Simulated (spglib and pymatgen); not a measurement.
```cif
data_Cs2Rb2
_chemical_formula_sum 'Cs2 Rb2'
_space_group_name_H-M_alt 'Cmmm'
_space_group_IT_number 65
_space_group_name_Hall '-C 2 2'
_cell_length_a 6.07573
_cell_length_b 8.50631
_cell_length_c 8.38994
_cell_angle_alpha 90.000
_cell_angle_beta 90.000
_cell_angle_gamma 90.000
loop_
_atom_site_label
_atom_site_type_symbol
_atom_site_symmetry_multiplicity
_atom_site_Wyckoff_symbol
_atom_site_fract_x
_atom_site_fract_y
_atom_site_fract_z
_atom_site_occupancy
Cs1 Cs 2 a 0.00000 0.00000 0.00000 1
Rb1 Rb 2 c 0.00000 0.50000 0.50000 1
```

### Question
Do the factor-group analysis of the Γ-point phonons.

### Answer
Point group mmm, 2 atoms in the primitive cell, 6 modes. Γ = 2B1u + 2B2u + 2B3u. Acoustic: B1u + B2u + B3u. IR active: B1u + B2u + B3u. Raman active: none. Silent: none. (Labels as in phonopy's character tables, standard setting.)

Coordinates from mp-1225895 of the Materials Project (computed, not measured). (spglib and pymatgen; tolerance 0.01 Å.)
